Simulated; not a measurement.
C2H6Al2Br4, singlet, geometry from GFN2-xTB (such geometries of metal compounds can be far from the true shape). Base run: B3LYP/STO-3G run with an electronic-structure code.

Geometry (Å):
```xyz
14

Al     1.2785    -0.0022    -0.0175
Al    -1.2803     0.0021     0.0711
C     -0.0001     1.7842    -0.0279
H      0.8777     2.2858     0.4299
H     -0.8432     2.2861     0.4910
H     -0.0367     2.1602    -1.0633
Br     2.4785    -0.0010     1.8835
Br     2.2412    -0.0021    -2.0475
C     -0.0081    -1.7845    -0.0202
H     -0.8813    -2.2780     0.4564
H      0.8404    -2.2897     0.4848
H      0.0012    -2.1657    -1.0544
Br    -2.3441     0.0078     2.0513
Br    -2.3724    -0.0046    -1.8917
```
Charge 0, spin multiplicity 1.
All else is at the program's defaults.

Each row names what was changed in the base input (with any setting that the change needs).

```json
[
 {"change": "base", "basis functions": "106", "E (Eh)": "-10742.17411"},
 {"change": "basis = cc-pVDZ-DK; relativity = spin-free X2C", "basis functions": "202", "E (Eh)": "-10990.71321"},
 {"change": "basis = cc-pVDZ-DK; relativity = none", "basis functions": "202", "E (Eh)": "-10782.87409"},
 {"change": "basis = cc-pVDZ-DK; relativity = spin-free X2C; nucleus = Gaussian", "basis functions": "202", "E (Eh)": "-10990.63995"}
]
```

Totals shift with the method and basis; they matter in differences.

The program warned in this series: the basis is contracted for relativity, which the run leaves out.

Basis sets contracted for a relativistic Hamiltonian are a mismatch without it, so the rows without relativity aren't non-relativistic limits. No row has spin-orbit coupling; sets with core potentials leave out the core electrons.
